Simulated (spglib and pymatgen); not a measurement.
Here is the system:

```xyz
16
Lattice="5.4865 0.0000 0.0000 0.0000 10.4925 0.0000 0.0000 0.0000 3.9490" Properties=species:S:1:pos:R:3 pbc="T T T"
Ge     4.9810     8.8593     1.9745
Ge     0.5055     1.6332     1.9745
Ge     2.2378     6.8794     1.9745
Ge     3.2487     3.6131     1.9745
Ge     2.7433     0.0000     0.0000
Ge     0.0000     5.2462     0.0000
Rh     1.8655     2.2514     0.0000
Rh     3.6210     8.2411     0.0000
Rh     4.6087     2.9949     0.0000
Rh     0.8778     7.4976     0.0000
Rh     4.5839     6.3827     1.9745
Rh     0.9026     4.1098     1.9745
Rh     1.8407     9.3560     1.9745
Rh     3.6458     1.1364     1.9745
Rh     0.0000     0.0000     0.0000
Rh     2.7433     5.2462     0.0000
```

Determine the space group and list the independent atoms.

Orthorhombic, point group mmm, Pearson symbol oP16; the primitive cell holds 16 atoms. Sites, in one of the equivalent choices of origin:

Space group Pbam (No. 55); a = 5.487 Å, b = 10.492 Å, c = 3.949 Å, α = 90.00°, β = 90.00°, γ = 90.00°

```json
[
 {"atom": "Ge", "site": "4h", "symmetry": "..m", "x": "0.0921", "y": "0.1556", "z": "0.5000"},
 {"atom": "Ge", "site": "2c", "symmetry": "..2/m", "x": "0.0000", "y": "0.5000", "z": "0.0000"},
 {"atom": "Rh", "site": "4g", "symmetry": "..m", "x": "0.3400", "y": "0.2146", "z": "0.0000"},
 {"atom": "Rh", "site": "4h", "symmetry": "..m", "x": "0.1645", "y": "0.3917", "z": "0.5000"},
 {"atom": "Rh", "site": "2a", "symmetry": "..2/m", "x": "0.0000", "y": "0.0000", "z": "0.0000"}
]
```

Coordinates from mp-624221 of the Materials Project (computed, not measured). Analysis: spglib and pymatgen, 0.01 Å.
